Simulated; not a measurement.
The crystal is Si2MoAs4 (monolayer).

The cell holds 7 atoms: 1 Mo, 4 As and 2 Si. Its edges and angles: a = 3.620 Å, b = 3.620 Å, c = 43.000 Å, α = 90.0°, β = 90.0°, γ = 120.0°. Vacuum lies along c.

```xyz
7
Lattice="3.6204 0.0000 0.0000 -1.8102 3.1353 0.0000 0.0000 0.0000 43.0000" Properties=species:S:1:pos:R:3
Mo    0.0000    0.0000   21.5000
As    0.0000    2.0902   22.9938
As    0.0000    2.0902   20.0062
Si    0.0000    2.0902   25.3484
Si    0.0000    2.0902   17.6516
As    1.8102    1.0451   26.4596
As    1.8102    1.0451   16.5404
```

The structure was relaxed with PBE. The runs that relaxed it are not among those shown.

Gaps computed with an electronic-structure code without a self-energy: PBE 0.59 eV, r2SCAN 0.66 eV, HSE06 0.85 eV and PBE0 1.43 eV.

**Question.** Estimate the G0W0@PBE gap with 6×6×1 mesh, 580 empty bands, screening to 65 eV, PAW set soft_1 files.

About 1.02 eV: on its mesh the run moves the gap from 0.59 eV by +0.43 eV. Among the scalar-relativistic levels given, HSE06 is nearest (−0.17 eV). Bands and cutoff are finite, so the gap is not at the basis limit. The miss can reach some tenths of an eV and take either sign; the mesh is an error of its own. The mesh in the plane is coarse for a sheet; gap and any exciton binding can still move on denser ones. The many-body steps are scalar-relativistic: spin-orbit coupling is not in them. The program marks a band-edge row as in doubt, so the gap is less sure than its digits.

Measured cost of this study's runs, whether or not they are used above (Si2MoAs4, 7 atoms), all on 4 threads of Arm Neoverse V1, shared host:

| run | level | k-mesh | cutoff | empty bands | screening cutoff | frequencies | wall time |
| --- | --- | --- | --- | --- | --- | --- | --- |
| SCF and bands | PBE | 6×6×1 | 420 eV | – | – | – | 17 s |
| G0W0 | PBE | 6×6×1 | 420 eV | 580 | 65 eV | contour deformation | 18 min |
| SCF and bands | HSE06 | 6×6×1 | 420 eV | – | – | – | 3.2 min |
| SCF and bands | r2SCAN | 9×9×1 | 500 eV | – | – | – | 27 s |
| SCF and bands | PBE0 | 6×6×1 | 420 eV | – | – | – | 3.1 min |

[Paths, hosts, dates, memory and timing lines, banners, echoed tables and standing remarks are left out of the program output.]

[Logs are printed without paths, hosts, clocks, repeated set-up lines and the standing remarks that a program may print on its own settings, such as how far it seeks lower states.]

[Runs of the session that timed out or met a known fault of the program may be left out.]

[Cells called generated may have been cut or substituted from an entry of the Crystallography Open Database or the Materials Project.]

[Hosts, paths, dates, database ids (printed as entryN), source tags and the programs' standing remarks are cut or masked in the printed files.]
